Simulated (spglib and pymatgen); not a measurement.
CeNdAl₄ in F-43m

Space group F-43m (No. 216); a = b = c = 7.970 Å, α = β = γ = 90.00°

```json
[
 {"atom": "Ce", "site": "4d", "symmetry": "-43m", "x": "0.7500", "y": "0.7500", "z": "0.7500"},
 {"atom": "Nd", "site": "4a", "symmetry": "-43m", "x": "0.0000", "y": "0.0000", "z": "0.0000"},
 {"atom": "Al", "site": "16e", "symmetry": ".3m", "x": "0.3756", "y": "0.3756", "z": "0.3756"}
]
```

All Nd atoms are moved by 0.15 Å along [010], the rest is kept.

Question: What space group results, and how do the sites split?

Answer: Orthorhombic, point group mm2 (order 4, from 24), Pearson symbol oI12. (No energy is implied.) Sites in one of the equivalent settings:

Space group Imm2 (No. 44); a = b = 5.6355 Å, c = 7.9698 Å, α = β = γ = 90.00°

| atom | site | symmetry | x | y | z |
|---|---|---|---|---|---|
| Ce | 2b | mm2 | 0.5000 | 0.0000 | 0.2500 |
| Nd | 2a | mm2 | 0.0000 | 0.0000 | 0.0188 |
| Al | 4c | .m. | 0.2487 | 0.0000 | 0.6244 |
| Al | 4d | m.. | 0.0000 | 0.2487 | 0.3756 |

Coordinates from mp-1226518 of the Materials Project (computed, not measured). (spglib and pymatgen; tolerance 0.01 Å.)
